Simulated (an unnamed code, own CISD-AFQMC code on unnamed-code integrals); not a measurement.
BCl, SMILES `[B]Cl` (excited triplet) (charge 0, multiplicity 3). This triplet is an excited state, 2.52 eV above the relaxed singlet at the level composite: frozen-core CCSD(T) with HF/cc-pV5Z and the correlation energy extrapolated as X^-3 from cc-pVQZ and cc-pV5Z, plus CCSDT(Q) minus CCSD(T) in cc-pVTZ // B3LYP-D3(BJ)/def2-TZVP (unnamed code).

Cartesian coordinates (Å):
SMILES: [B]Cl
```xyz
2

B      0.8526     0.0000     0.0000
Cl    -0.8526     0.0000     0.0000
```
Charge 0, spin multiplicity 3.

Frozen-core energies in cc-pVTZ from the unnamed code at a geometry from B3LYP-D3(BJ)/def2-TZVP; the HF reference has <S^2> = 2.01 and the T1 diagnostic is 0.017.

```
level  energy (Ha)
-----  -----------
HF      -484.10192
MP2     -484.33191
CCSD    -484.35402
```

Estimate the energies of CCSD(T), CCSDT, phaseless AFQMC, CISD trial (own CISD-AFQMC code on the unnamed code integrals; ±0.18 mHa) and CCSDT(Q), and give each level's difference from CCSDT(Q).


```tsv
level	energy (Ha)	difference from CCSDT(Q) (mHa)
MP2	-484.33191	34.67
CCSD	-484.35402	12.56
CCSD(T)	-484.36514	1.44
CCSDT	-484.36603	0.55
phaseless AFQMC, CISD trial (own CISD-AFQMC code on the unnamed code integrals; ±0.18 mHa)	-484.36629	0.29
CCSDT(Q)	-484.36658	0.00
```
